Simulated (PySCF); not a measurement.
Gas-phase reaction: 5 SnO2 + SnCl4 ⇌ 3 Sn2O2 + 4 ClO

Energies from PySCF, thermal terms from the rigid-rotor harmonic-oscillator model, ideal gas at 1 bar. † marks an energy on the PBE0/def2-TZVP geometry and frequencies. Open shells (unrestricted): ClO (multiplicity 2, electronic degeneracy 4); the rest are closed-shell singlets. Spin-orbit splitting is ignored; it lowers the true energy and changes the entropy of ClO. B3LYP is the form with VWN-RPA correlation. Sn: scalar-relativistic def2 core potential, no spin-orbit coupling. SnO2, Sn2O2: computed as isolated molecules; such fragments, hydroxides, amides, oligomers or adducts are transient or little studied in the gas. The harmonic model lacks anharmonicity and excited electronic states, which grow with temperature; levels with a mode under 35 cm⁻¹ are left out. Soft modes under 120 cm⁻¹ make the harmonic entropy rough for SnCl4.

ΔH° and ΔS° at 298 K: B3LYP/def2-TZVP† -127 kJ, 201 J/K; BLYP/def2-TZVP† -5 kJ, 201 J/K; PBE/def2-TZVP† 22 kJ, 201 J/K; PBE0/def2-SVP† -232 kJ, 201 J/K.

With the heat capacities included, give log10 K (1 bar) at 500, 1600, 1800, 2000, 2500 K from B3LYP/def2-TZVP†, BLYP/def2-TZVP†, PBE/def2-TZVP†, PBE0/def2-SVP†.


| T (K) | B3LYP/def2-TZVP† | BLYP/def2-TZVP† | PBE/def2-TZVP† | PBE0/def2-SVP† |
|---|---|---|---|---|
| 500 | 23.7 | 10.9 | 8.1 | 34.7 |
| 1600 | 13.8 | 9.8 | 9.0 | 17.3 |
| 1800 | 13.3 | 9.7 | 8.9 | 16.3 |
| 2000 | 12.8 | 9.6 | 8.9 | 15.5 |
| 2500 | 11.9 | 9.4 | 8.8 | 14.1 |
